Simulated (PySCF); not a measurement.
Isomers of H6O2Si3. All species are isolated molecules in the gas phase. One relaxed conformer stands for each flexible species; it need not be the lowest. Strings in code marks are SMILES.

The S1 excitation (TDA) from two functionals at the same geometries (B3LYP-D3(BJ)/def2-TZVP), both in PySCF: PBE-D3(BJ)/def2-TZVP and ωB97X-D3(BJ)/def2-TZVP. Excitations are Tamm–Dancoff values on a coarser integration grid. The basis has no diffuse functions, so Rydberg states are missing or too high.

| species | PBE-D3(BJ)/def2-TZVP (eV) |
|---|---|
| `O=[SiH]O[SiH2][SiH3]` (O–Si–O–Si torsion 0°, Si–O–Si–Si torsion 0°) | 4.96 |
| `O=[SiH][Si@@H](O)[SiH3]` (O–Si–Si–Si torsion 119°, Si–Si–O–H torsion -2°) | 3.32 |
| `O[SiH]1[SiH2]O[SiH2]1` (H–O–Si–Si torsion 44°) | 4.19 |
| `O[SiH2][Si@@H]1O[SiH2]1` (H–O–Si–Si torsion 178°, O–Si–Si–Si torsion -139°) | 4.40 |
| `O=[Si]([SiH3])[SiH2]O` (Si–Si–Si–O torsion 1°, Si–Si–O–H torsion -179°) | 2.82 |
| `[SiH2]1O[Si@H]([SiH2]1)O` (H–O–Si–Si torsion 179°) | 5.03 |
| `[SiH]([SiH](O)O)=[SiH2]` | 4.03 |

Q: What does ωB97X-D3(BJ)/def2-TZVP give for each?

A: 
- `O=[SiH]O[SiH2][SiH3]` (O–Si–O–Si torsion 0°, Si–O–Si–Si torsion 0°): 5.71
- `O=[SiH][Si@@H](O)[SiH3]` (O–Si–Si–Si torsion 119°, Si–Si–O–H torsion -2°): 3.80
- `O[SiH]1[SiH2]O[SiH2]1` (H–O–Si–Si torsion 44°): 4.75
- `O[SiH2][Si@@H]1O[SiH2]1` (H–O–Si–Si torsion 178°, O–Si–Si–Si torsion -139°): 5.05
- `O=[Si]([SiH3])[SiH2]O` (Si–Si–Si–O torsion 1°, Si–Si–O–H torsion -179°): 3.24
- `[SiH2]1O[Si@H]([SiH2]1)O` (H–O–Si–Si torsion 179°): 5.56
- `[SiH]([SiH](O)O)=[SiH2]`: 4.07
Over these rows, drawn at random from the members with no instability flagged (it was tested for open shells, ions and some series alone), PBE minus ωB97X-D3(BJ): mean -0.49 eV, from -0.75 eV to -0.04 eV.
